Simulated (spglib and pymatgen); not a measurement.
CuP₄S₃I in Cmce

Space group Cmce (No. 64); a = 8.178 Å, b = 22.127 Å, c = 10.910 Å, α = β = γ = 90.00°

```json
[
 {"atom": "Cu", "site": "8d", "symmetry": "2..", "x": "0.2965", "y": "0.0000", "z": "0.0000"},
 {"atom": "P", "site": "8f", "symmetry": "m..", "x": "0.0000", "y": "0.3802", "z": "0.2936"},
 {"atom": "P", "site": "8f", "symmetry": "m..", "x": "0.0000", "y": "0.2172", "z": "0.0267"},
 {"atom": "P", "site": "16g", "symmetry": "1", "x": "0.3626", "y": "0.4181", "z": "0.0409"},
 {"atom": "S", "site": "16g", "symmetry": "1", "x": "0.1983", "y": "0.1581", "z": "0.0637"},
 {"atom": "S", "site": "8f", "symmetry": "m..", "x": "0.0000", "y": "0.2870", "z": "0.3314"},
 {"atom": "I", "site": "8f", "symmetry": "m..", "x": "0.0000", "y": "0.0318", "z": "0.3235"}
]
```

Problem. How many optical modes are there at Γ, of which symmetry, and which show in IR and Raman spectra?

Solution. Point group mmm, 36 atoms in the primitive cell, 108 modes. Γ = 15Ag + 12B1g + 12B2g + 15B3g + 11Au + 16B1u + 16B2u + 11B3u. Acoustic: B1u + B2u + B3u. IR active: 15B1u + 15B2u + 10B3u. Raman active: 15Ag + 12B1g + 12B2g + 15B3g. Silent: 11Au. (Labels as in phonopy's character tables, standard setting.)

Structure: Materials Project mp-554724, relaxed with DFT. Analysis: spglib and pymatgen, 0.01 Å.
